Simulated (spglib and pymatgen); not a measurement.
```cif
data_As4Co4Eu2
_chemical_formula_sum 'Eu2 Co4 As4'
_space_group_name_H-M_alt 'I4/mmm'
_space_group_IT_number 139
_space_group_name_Hall '-I 4 2'
_cell_length_a 4.02389
_cell_length_b 4.02389
_cell_length_c 10.41690
_cell_angle_alpha 90.000
_cell_angle_beta 90.000
_cell_angle_gamma 90.000
loop_
_atom_site_label
_atom_site_type_symbol
_atom_site_symmetry_multiplicity
_atom_site_Wyckoff_symbol
_atom_site_fract_x
_atom_site_fract_y
_atom_site_fract_z
_atom_site_occupancy
Eu1 Eu 2 a 0.00000 0.00000 0.00000 1
Co1 Co 4 d 0.00000 0.50000 0.25000 1
As1 As 4 e 0.00000 0.00000 0.36007 1
```

Question: Decompose the zone-centre vibrations into irreducible representations and say which are IR or Raman active.

Answer: Point group 4/mmm, 5 atoms in the primitive cell, 15 modes. Γ = A1g + B1g + 2Eg + 3A2u + 3Eu. Acoustic: A2u + Eu. IR active: 2A2u + 2Eu. Raman active: A1g + B1g + 2Eg. Silent: none. (Labels as in phonopy's character tables, standard setting.)

Structure: Materials Project mp-570456, relaxed with DFT. Worked out with spglib and pymatgen to 0.01 Å.
